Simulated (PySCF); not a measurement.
CH₂ClFOSi, SMILES O=C[Si@H](F)Cl.

Geometry optimised at B3LYP-D3(BJ)/def2-SVP. The structure was generated by enumeration; whether it is a known compound was not checked. Other conformers were not sampled.

Two levels are set side by side: PBE/def2-TZVP (PySCF) and HF/def2-TZVP (PySCF). Same geometry, gas phase. Differences are taken from unrounded values.

```tsv
quantity	PBE
orbital gap (eV)	2.72
highest occupied level (eV)	-6.15
lowest empty level (eV)	-3.43
dipole moment (D)	0.59
mean polarisability (bohr³)	51.5
```

Problem. These are the PBE values. What does HF give? (An estimate is asked for; the answer gives what the named calculation found.)

Solution. 
```json
[
 {"quantity": "orbital gap (eV)", "HF": "13.27", "PBE minus HF": "-10.54"},
 {"quantity": "highest occupied level (eV)", "HF": "-11.46", "PBE minus HF": "5.30"},
 {"quantity": "lowest empty level (eV)", "HF": "1.81", "PBE minus HF": "-5.24"},
 {"quantity": "dipole moment (D)", "HF": "0.89", "PBE minus HF": "-0.30"},
 {"quantity": "mean polarisability (bohr³)", "HF": "44.8", "PBE minus HF": "6.7"}
]
```

Without exact exchange PBE keeps part of each electron's self-repulsion, which lifts occupied levels and narrows the gap. Loosely held outer electrons make PBE densities more polarisable. Differences between two approximate levels are no errors against the true value.

Rough cost on one machine, each run with all the roots and properties that it gave: HF against PBE about 1/3.
